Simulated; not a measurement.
DFT, LDA, plane waves, the program's default PAW files: MoPd, long cell, atoms displaced (from the phase in space group 187, mp-1221413) (Mo8Pd8), 16 atoms. Basis and mesh were picked for this test and aren't claimed converged.

```yaml
cell: 2.79, 2.79, 36.53 Å; 90, 90, 120°
distance_to_the_nearest_atom: 2.70 to 2.79 Å
task: single point
k mesh: 8×8×1
hamiltonian.xc: lda
kind_of_files: paw
scf.occupations.method: fermi_dirac
scf.occupations.width: 0.2 eV
output.forces: true
binding of workers (--pin): off
k-point pools (--kpoint-pools): 1
memory maximum (--max-ram): 8GiB
accuracy: medium (default)
basis.precision: auto (default)
basis.xc_grid: 1 (default)
scf.eigensolver.kind: auto (default)
scf.convergence.dr2_threshold: 2.46952e-07 (default)
scf.lower_state_search: light (default)
k-points after symmetry: 34
bands_at_the_start: 154
electrons: 256
plane waves at Γ: 4887
cutoff (eV): 420
FFT grid: 20×20×250
symmetry_operations: 1
```

Settings of this run: scf.mixing.algorithm = auto, scf.mixing.preconditioner = local_kerker; 4 threads.

| iteration | dr2 (eV) | Hψ |
|---|---|---|
| 1 | 2.80e-1 | 16970 |
| 2 | 5.29e1 | 7529 |
| 3 | 1.36e3 | 14140 |
| 4 | 9.33e0 | 6983 |
| 5 | 7.36e-2 | 6052 |
| 6 | 2.26e0 | 5238 |
| 7 | 3.65e-1 | 5239 |
| 8 | 4.67e-3 | 5236 |
| 9 | 8.81e-3 | 5236 |
| 10 | 1.59e-2 | 5238 |
| 11 | 1.25e-3 | 5236 |
| 12 | 1.02e-3 | 5236 |
| 13 | 6.94e-4 | 5236 |
| 14 | 2.35e-4 | 5236 |
| 15 | 1.03e-3 | 5236 |
| 16 | 7.93e-5 | 5236 |
| 17 | 3.63e-6 | 5236 |
| 18 | 1.09e-5 | 5236 |
| 19 | 1.82e-5 | 5236 |
| 20 | 1.66e-6 | 5236 |
| 21 | 5.70e-7 | 5260 |
| 22 | 1.75e-5 | 5238 |
| 23 | 6.01e-7 | 5237 |
| 24 | 4.92e-7 | 5236 |
| 25 | 1.46e-7 | 10608 |

It converged after 25 SCF iterations.

### Question
The cycle is slow. Which setting should be changed?

### Answer
This is not unique; one that fits is scf.mixing.preconditioner = auto (default) (7 SCF iterations) or scf.mixing.preconditioner = ldos (7 SCF iterations) or scf.mixing.preconditioner = kerker (9 SCF iterations) or scf.mixing.preconditioner = kerker_dos (10 SCF iterations), all else kept. The other changes of this size gave: scf.mixing.preconditioner = none (42). In that run the program took: scf.mixing.algorithm MSR1, scf.eigensolver.kind band_cg, --slots 4. The first change moves the result by: energy under 0.001 meV/atom, forces (largest component) 0.018 meV/Å. Counts are of single runs.

Keys are those of the program.
